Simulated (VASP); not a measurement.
# CaAgSb2: Ca into a neighbouring Ca vacancy, part 2 of 5

Aim: the barrier for one hop in CaAgSb2: Ca into a neighbouring Ca vacancy. The cell takes the structure of CaIn2Au from the COD database, with elements swapped. The cell is invented: it takes the structure of COD entry 1510060, CaIn2Au (space group 63 there), with some of its atoms replaced by other elements, volume scaled by an estimate. It may not be a known or stable phase.

VASP 6.6.1, plane waves and PAW; the level of theory is named at each step.

Still holding for the runs below: The k-mesh is coarse for a metal.

So far. Step 2 (Relax the host): The run ended after 27 ionic steps, 1.525 eV below its first step, once forces and stress met EDIFFG = -0.02. The relaxed cell has a, b, c = 4.291, 11.816, 8.410 Å (conventional setting).

## 3. Relax the host again, on a new basis

Level of this step: PBE; plane waves and PAW (Sb, Ag, Ca_pv); invented cell (VASP).

The volume changed by more than 5 %, so the plane waves of the start no longer fit; a second relaxation removes that error.

INCAR

```
SYSTEM = CaAgSb2
PREC = Accurate
ENCUT = 350
EDIFF = 1E-06
NELM = 120
ISMEAR = 0
SIGMA = 0.1
LREAL = .FALSE.
ALGO = Normal
GGA = PE
NBANDS = 37
LORBIT = 11
LWAVE = .FALSE.
LCHARG = .FALSE.
KPAR = 3
IBRION = 2
NSW = 30
ISIF = 3
EDIFFG = -0.02
POTIM = 0.4
```

POSCAR

```
CaAgSb2
1.0
    2.1452922059     -5.9079885719      0.0000000000
    2.1452922059      5.9079885719      0.0000000000
    0.0000000000      0.0000000000      8.4100597336
Sb Ag Ca
4 2 2
Direct
    0.6223375407      0.3776624593      0.0305781568
    0.3776624593      0.6223375407      0.5305781568
    0.3776624593      0.6223375407      0.9694218432
    0.6223375407      0.3776624593      0.4694218432
    0.2321185774      0.7678814226      0.2500000000
    0.7678814226      0.2321185774      0.7500000000
    0.9546690523      0.0453309477      0.2500000000
    0.0453309477      0.9546690523      0.7500000000
```

KPOINTS

```
Automatic mesh
0
Gamma
5 5 3
0 0 0
```

PAW data sets: Sb, Ag and Ca_pv (PBE family, release 64).

The run is started by

```bash
$ mpirun -np 3 vasp_std
```

The log of the run:

```text
[... set-up lines as in an earlier step ...]
 entering main loop
       N       E                     dE             d eps       ncg     rms          rms(c)
DAV:   1     0.507965180384E+03    0.50797E+03   -0.16330E+04  1588   0.145E+03
DAV:   2     0.715524831745E+02   -0.43641E+03   -0.42240E+03  1345   0.441E+02
DAV:   3    -0.231351556037E+02   -0.94688E+02   -0.90775E+02  1833   0.143E+02
DAV:   4    -0.298837200073E+02   -0.67486E+01   -0.66298E+01  1920   0.438E+01
DAV:   5    -0.300880409795E+02   -0.20432E+00   -0.20354E+00  2096   0.836E+00    0.786E+00
DAV:   6    -0.290016337440E+02    0.10864E+01   -0.81587E+00  1779   0.237E+01    0.682E+00
DAV:   7    -0.290228267613E+02   -0.21193E-01   -0.10860E+00  1560   0.641E+00    0.365E+00
DAV:   8    -0.290149637471E+02    0.78630E-02   -0.14787E-01  1632   0.280E+00    0.117E+00
DAV:   9    -0.290129992797E+02    0.19645E-02   -0.30732E-02  1744   0.149E+00    0.828E-02
DAV:  10    -0.290132706176E+02   -0.27134E-03   -0.33325E-03  1816   0.283E-01    0.679E-02
DAV:  11    -0.290133498649E+02   -0.79247E-04   -0.53577E-04  1904   0.158E-01    0.420E-02
DAV:  12    -0.290133465980E+02    0.32669E-05   -0.80064E-05  1792   0.697E-02    0.533E-03
DAV:  13    -0.290133469586E+02   -0.36066E-06   -0.88416E-06  1808   0.172E-02
   1 F= -.29013347E+02 E0= -.29005534E+02  d E =-.290133E+02
 curvature:   0.00 expect dE= 0.000E+00 dE for cont linesearch  0.000E+00
 trial: gam= 0.00000 g(F)=  0.438E-04 g(S)=  0.987E-03 ort = 0.000E+00 (trialstep = 0.100E+01)
 search vector abs. value=  0.103E-02
 bond charge predicted
       N       E                     dE             d eps       ncg     rms          rms(c)
DAV:   1    -0.290198272453E+02   -0.64806E-02   -0.12760E-01  1578   0.322E+00    0.539E-01
DAV:   2    -0.290143189398E+02    0.55083E-02   -0.23566E-02  1642   0.139E+00    0.189E-01
DAV:   3    -0.290140737650E+02    0.24517E-03   -0.16440E-03  1690   0.230E-01    0.134E-01
DAV:   4    -0.290139188821E+02    0.15488E-03   -0.77038E-04  1912   0.221E-01    0.328E-02
DAV:   5    -0.290138965767E+02    0.22305E-04   -0.21480E-04  1619   0.120E-01    0.207E-02
DAV:   6    -0.290139007772E+02   -0.42005E-05   -0.16889E-05  1696   0.291E-02    0.914E-03
DAV:   7    -0.290138991094E+02    0.16678E-05   -0.53909E-06  1489   0.194E-02    0.276E-03
DAV:   8    -0.290138991923E+02   -0.82918E-07   -0.11584E-06   904   0.571E-03
   2 F= -.29013899E+02 E0= -.29005979E+02  d E =-.552234E-03
 trial-energy change:   -0.000552  1 .order   -0.000544   -0.001030   -0.000058
 step:   1.0563(harm=  1.0594)  dis= 0.00070  next Energy=   -29.013901 (dE=-0.554E-03)
 reached required accuracy - stopping structural energy minimisation
```

The job ended after 34 s (3 MPI ranks of Intel Xeon 6975P-C (Granite Rapids), shared host; peak memory 0.99 GiB; 98 s of CPU time).

From OUTCAR (step 3):

```text
  LATTYP: Found a base centered orthorhombic cell.
 ALAT       =     4.2905844118
 B/A-ratio  =     2.7539318680
 C/A-ratio  =     1.9601198640

 Found     18 irreducible k-points:

   dimension x,y,z NGX =    40 NGY =   40 NGZ =   54
   dimension x,y,z NGXF=    80 NGYF=   80 NGZF=  108

   ENCUT  =  350.0 eV  25.72 Ry    5.07 a.u.   9.59  9.59 12.83*2*pi/ulx,y,z

   NELECT =      58.0000    total number of electrons

 E-fermi :   6.5126

 k-point     1 :       0.0000    0.0000    0.0000
  band No.  band energies     occupation
    ...
     24       4.4182      2.00000
     25       5.3183      2.00000
     26       5.5230      2.00000
     27       5.6905      2.00000
     28       6.0767      2.00000
     29       6.5749      0.37805
     30       7.3531      0.00000
     31       7.3880      0.00000
     32       7.8782      0.00000
     33       8.0460      0.00000
    ...

 k-point     2 :       0.2000   -0.0000    0.0000
  band No.  band energies     occupation
    ...
     25       4.3690      2.00000
     26       4.9231      2.00000
     27       4.9564      2.00000
     28       5.3819      2.00000
     29       6.3226      1.99279
     30       6.9203      0.00000
     31       7.6307      0.00000
     32       7.7913      0.00000
     33       8.6075      0.00000
     34       9.0790      0.00000
    ...

  Total       -0.0216915      0.0113486     -0.0083549      0.0000000      0.0000000      0.0000000
  in kB       -0.1636354      0.0856106     -0.0630272      0.0000000      0.0000000      0.0000000
  external PRESSURE =      -0.0470173 kB  Pullay stress =       0.0000000 kB

  energy-cutoff  :      350.00
  volume of cell :      212.38
      direct lattice vectors                 reciprocal lattice vectors
     2.143025199 -5.899721308  0.000000000     0.233315035 -0.084749766  0.000000000
     2.143025199  5.899721308 -0.000000000     0.233315035  0.084749766 -0.000000000
     0.000000000  0.000000000  8.399144782     0.000000000  0.000000000  0.119059741

 POSITION                                       TOTAL-FORCE (eV/Angst)
 -----------------------------------------------------------------------------------
      2.14303     -1.44350      0.25698         0.000000     -0.009200      0.009138
      2.14303      1.44350      4.45655         0.000000      0.009200      0.009138
      2.14303      1.44350      8.14216         0.000000      0.009200     -0.009138
      2.14303     -1.44350      3.94259         0.000000     -0.009200     -0.009138
      2.14303      3.16145      2.09979         0.000000      0.015202     -0.000000
      2.14303     -3.16145      6.29936         0.000000     -0.015202      0.000000
      2.14303     -5.36551      2.09979         0.000000     -0.012558      0.000000
      2.14303      5.36551      6.29936         0.000000      0.012558     -0.000000
 -----------------------------------------------------------------------------------
    total drift:                               -0.000000      0.000000     -0.000000

  FREE ENERGIE OF THE ION-ELECTRON SYSTEM (eV)
  ---------------------------------------------------
  free  energy   TOTEN  =       -29.0138991923 eV

  energy  without entropy=      -28.9980579928  energy(sigma->0) =      -29.00597859

 total charge
# of ion       s       p       d       tot
------------------------------------------
    1        1.192   1.201   0.027   2.419
    2        1.192   1.201   0.027   2.419
    3        1.192   1.201   0.027   2.419
    4        1.192   1.201   0.027   2.419
    5        0.393   0.260   9.163   9.815
    6        0.393   0.260   9.163   9.815
    7        0.187   6.138   0.449   6.774
    8        0.187   6.138   0.449   6.774
--------------------------------------------------
tot          5.926  17.598  19.330  42.854

[... 4 parts as in an earlier step ...]

[... 7 further parts left out ...]
```

Step by step:

```csv
step,energy less that of the first step (eV),largest force (eV/Å),pressure (GPa),volume (Å³)
1,0.0000,0.0173,-0.19,213.18
2,-0.0006,0.0152,0.00,212.38
```

```csv
"conventional cell, symmetrised",before,after,change
a (Å),4.291,4.286,-0.1 %
b (Å),11.816,11.799,-0.1 %
c (Å),8.410,8.399,-0.1 %
volume (Å³/atom),26.65,26.55,-0.4 %
```

Final coordinates:

```xyz
8
Lattice="2.1430 -5.8997 0.0000 2.1430 5.8997 0.0000 0.0000 0.0000 8.3991" Properties=species:S:1:pos:R:3 pbc="T T T"
Sb    2.1430   -1.4435    0.2570
Sb    2.1430    1.4435    4.4566
Sb    2.1430    1.4435    8.1422
Sb    2.1430   -1.4435    3.9426
Ag    2.1430    3.1614    2.0998
Ag    2.1430   -3.1614    6.2994
Ca    2.1430   -5.3655    2.0998
Ca    2.1430    5.3655    6.2994
```

This step gave:

| Property | Result |
| --- | --- |
| electronic cycles | 21 |
| free energy (TOTEN) | -29.01 eV |
| energy at zero smearing | -29.01 eV |
| Fermi energy | 6.513 eV |

The run ended after 2 ionic steps, 0.001 eV below its first step, once forces and stress met EDIFFG = -0.02.

[end of part 2 of 5]

[Lines on the potential files, build, host, timing and source positions are cut from VASP's logs without a mark.]

[Logs are printed without paths, hosts, clocks, repeated set-up lines and the standing remarks that a program may print on its own settings, such as how far it seeks lower states.]

[Hosts, paths, dates, database ids (printed as entryN), source tags and the programs' standing remarks are cut or masked in the printed files.]

[Runs that stopped without an error message from VASP are left out.]
